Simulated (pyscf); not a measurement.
Single points on ωB97X-D3(BJ)/def2-SVP structures (PySCF, gas phase). Correlated levels are frozen-core, on RHF or UHF. ΔMP2 is the change of the MP2 total energy from the triple- to the quadruple-zeta basis.

Task: List the bond dissociation enthalpies at 298 K of H₃C–CH=NH from CCSD(T)/def2-TZVPP + ΔMP2(QZVPP), from the weakest bond up.

Result: C–C to CH₃• + •HC=NH: 89.0 kcal/mol; H–N to H₃C–CH=N• + H•: 89.4 kcal/mol; C–H to •H₂C–CH=NH + H•: 92.2 kcal/mol; C–H to H₃C–C•=NH + H•: 99.7 kcal/mol. Ring and multiple bonds, and those that leave no two simple radicals, are not listed. The radicals are drawn with the spin at the cut bond; how far it spreads was not checked. •HC=NH lies 8.1 kcal/mol over its isomer H₂C=N•, and others may lie lower still (electronic energy, ωB97M-D3(BJ)). Other isomers of •H₂C–CH=NH, H₃C–C•=NH, H₃C–CH=N• were not searched in full and may lie lower. The CCSD(T) − MP2 part came from the unnamed code, without density fitting, on the same reference. A UHF reference is spin-contaminated (<S²> up to 0.97), which harms MP2 most.
